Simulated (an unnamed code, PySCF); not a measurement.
C2H6Bi, SMILES [CH3][Bi+][CH3] (connectivity only; charge and spin as stated), charge +1, multiplicity 1.

Geometry optimised at B3LYP-D3(BJ)/def2-SVP. The spin state was assumed, not searched. The isomer is the one that the SMILES or the coordinates give; other isomers of the formula were not compared. The def2 effective core potentials stand for the cores of Bi; spin–orbit coupling is left out.

Vertical ionisation energy (IE) and electron affinity (EA) in eV. Rows of orbital energies are one-electron estimates. Where ΔSCF, EOM or ADC give a negative EA the extra electron is unbound and the value depends on the basis.

```tsv
level	IE	EA
−ε(HOMO), −ε(LUMO), CAM-B3LYP/def2-TZVPD (PySCF)	14.15	8.37
−ε(HOMO), −ε(LUMO), PBE/def2-TZVPD (PySCF)	11.90	10.13
ΔSCF, CAM-B3LYP/def2-SVPD (unnamed code), final states of multiplicity 2 and 2	15.18	7.42
ΔSCF, PBE/def2-SVPD (unnamed code), final states of multiplicity 2 and 2	14.98	7.23
```

### Question
What vertical singlet–triplet gap does ΔSCF give with CAM-B3LYP/def2-SVPD (unnamed code) and with PBE/def2-SVPD (unnamed code)? (An estimate is asked for; the answer gives what the named calculation found.)

### Answer
1.61 and 1.61 eV (triplet above singlet where positive).
